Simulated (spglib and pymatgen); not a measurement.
## BaGaGeH: a form to analyse

BaGaGeH: trigonal, a = 4.3780 Å, b = 4.3780 Å, c = 5.2696 Å, α = 90.00°, β = 90.00°, γ = 120.00°.

Question: Give the spacings of the planes (312) and (2 -1 0) and the angle between them.

Answer: d(312) = 0.977 Å, d(2 -1 0) = 2.189 Å, angle between normals 48.0°; both lie in the zone [2 4 -5].

Question: Give the spacings of the planes (-1 0 1) and (121) and the angle between them.

Answer: d(-1 0 1) = 3.078 Å, d(121) = 1.383 Å, angle between normals 116.0°; both lie in the zone [-1 1 -1].

Question: Compute d for (301) and (0 -2 3) and their interplanar angle.

Answer: d(301) = 1.229 Å, d(0 -2 3) = 1.288 Å, angle between normals 99.2°; both lie in the zone [2 -9 -6].

Coordinates from mp-1018095 of the Materials Project (computed, not measured). (spglib and pymatgen; tolerance 0.01 Å.)
